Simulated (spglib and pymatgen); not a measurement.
**Cs2SnBr6 in Fm-3m**

Space group Fm-3m (No. 225); a = b = c = 10.986 Å, α = β = γ = 90.00°

```
atom  site  symmetry       x       y       z
----  ----  --------  ------  ------  ------
Cs      8c      -43m  0.2500  0.2500  0.2500
Sn      4a      m-3m  0.0000  0.0000  0.0000
Br     24e      4m.m  0.0000  0.0000  0.2393
```

Question: Describe the stacking of atomic layers parallel to (110) and the surface mesh of an ideal cut.

Answer: Surface mesh 7.768 Å × 10.986 Å, angle 90.0°, area 85.35 Å². The stacking repeats (up to a lateral shift) every 3.884 Å. Layers (atoms within 0.1 Å grouped), per mesh:

```json
[
 {"layer": "1", "height (Å)": "0.00", "atoms": "Br2 Sn Cs2", "formal charge": "+4", "gap to next (Å)": "1.86"},
 {"layer": "2", "height (Å)": "1.86", "atoms": "Br2", "formal charge": "-2", "gap to next (Å)": "0.17"},
 {"layer": "3", "height (Å)": "2.02", "atoms": "Br2", "formal charge": "-2", "gap to next (Å)": "1.86"}
]
```

With formal charges Cs +1, Sn +4, Br -1: the layers are charged, but a repeat unit that starts at layer 3 has no dipole, Tasker type II (non-polar for that cut).

Structure: Materials Project mp-641923, relaxed with DFT. By spglib and pymatgen, symprec 0.01 Å.
